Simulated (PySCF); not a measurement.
Gas-phase reaction: 2 AuF + Cl2 = 2 AuCl + F2

Method: PySCF energies plus ideal-gas RRHO corrections (1 bar). † marks an energy on the PBE0/def2-TZVP geometry and frequencies. CCSD(T) freezes the core. All species are closed-shell singlets. B3LYP is the form with VWN-RPA correlation. Au: scalar-relativistic def2 core potential, no spin-orbit coupling. CCSD(T) isn't extrapolated to the basis-set limit; its ΔH°(298 K) is 61.0 kJ in def2-SVP and 81.8 kJ in def2-TZVPP. The harmonic model lacks anharmonicity and excited electronic states, which grow with temperature; levels with a mode under 35 cm⁻¹ are left out. Warning, large T1 diagnostic: AuCl, AuF (CCSD(T)/def2-SVP†).

| level | ΔE electronic, kJ | ΔH°(298 K), kJ | ΔS°(298 K), J/K | ΔG°(1400 K), kJ |
|---|---|---|---|---|
| B3LYP/def2-TZVP† | 100 | 101 | -1 | 103 |
| CCSD(T)/def2-SVP† | 60 | 61 | -1 | 63 |
| PBE0/def2-QZVP† | 94 | 96 | -1 | 98 |
| LDA/def2-TZVP† | 82 | 84 | -1 | 86 |
| ωB97M-V/def2-TZVP† | 95 | 96 | -1 | 99 |
ΔH° is lowest at CCSD(T)/def2-SVP† and highest at B3LYP/def2-TZVP†. No reference value is set beside these.
